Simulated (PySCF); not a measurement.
Gas-phase reaction: Ga₂F₆ + 4 Cl + 2 NH₂ = 2 GaCl₂NH₂ + 3 F₂

Energies from PySCF, thermal terms from the rigid-rotor harmonic-oscillator model, ideal gas at 1 bar. † marks an energy on the PBE0/def2-TZVP geometry and frequencies; other levels use their own. 6-31G* has spherical d functions here. Open shells (unrestricted): Cl (multiplicity 2), NH₂ (multiplicity 2); the rest are closed-shell singlets. Spin-orbit splitting is ignored; it lowers the true energy and changes the entropy of Cl. B3LYP is the form with VWN-RPA correlation. Ga: all electrons, no relativistic terms. Ga₂F₆, GaCl₂NH₂: computed as isolated molecules; such fragments, hydroxides, amides, oligomers or adducts are transient or little studied in the gas. Warning, point group unlike the PBE0 one: GaCl₂NH₂ (B3LYP/6-31G*).

| level | ΔH°(298 K), kJ |
|---|---|
| B3LYP/6-31G* | 468 |
| B3LYP/def2-TZVP† | 434 |
| BLYP/def2-TZVP† | 362 |
| PBE/def2-TZVP† | … |
| PBE0/def2-SVP† | … |

### Question
What belongs in the gaps?

### Answer

- PBE/def2-TZVP†, ΔH°(298 K), kJ: 255
- PBE0/def2-SVP†, ΔH°(298 K), kJ: 389
